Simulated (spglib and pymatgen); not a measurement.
Film: Rb2MnTe2, Ibam (No. 72), a = 7.6850 Å, b = 14.7465 Å, c = 7.1210 Å, α = β = γ = 90.00°.

Substrate: Pt, Fm-3m (No. 225), a = b = c = 3.9432 Å, α = β = γ = 90.00°; face (110).

Q: How well do low-index faces of Rb2MnTe2 match Pt (110)? Give a small common cell within about 3 % in length and 1 % in angle.

A: Several could match; the one computed here: lattice matching after Zur and McGill, cells up to 250 Å², about 3 % in length and 1 % in angle, strain as put on the film; geometry alone, chemistry at the interface ignored.

| film face | film meshes | substrate meshes | area (Å²) | side 1 (Å) | side 2 (Å) | angle (°) | strain 1 (%) | strain 2 (%) |
|---|---|---|---|---|---|---|---|---|
| (100) | 2 | 19 | 208.9 | 14.49 | 16.02 | 64.2 | +1.7 | -2.2 |
| (010) | 2 | 10 | 109.9 | 7.89 | 13.94 | 90.0 | +2.6 | -2.1 |
| (001) | none | – | – | – | – | – | – | – |
| (110) | 4 | 22 | 241.9 | 13.66 | 18.28 | 75.6 | +0.9 | +1.1 |

Pt: Coordinates from mp-126 of the Materials Project (computed, not measured).

Structure: Materials Project mp-8720, relaxed with DFT. Worked out with spglib and pymatgen to 0.01 Å.
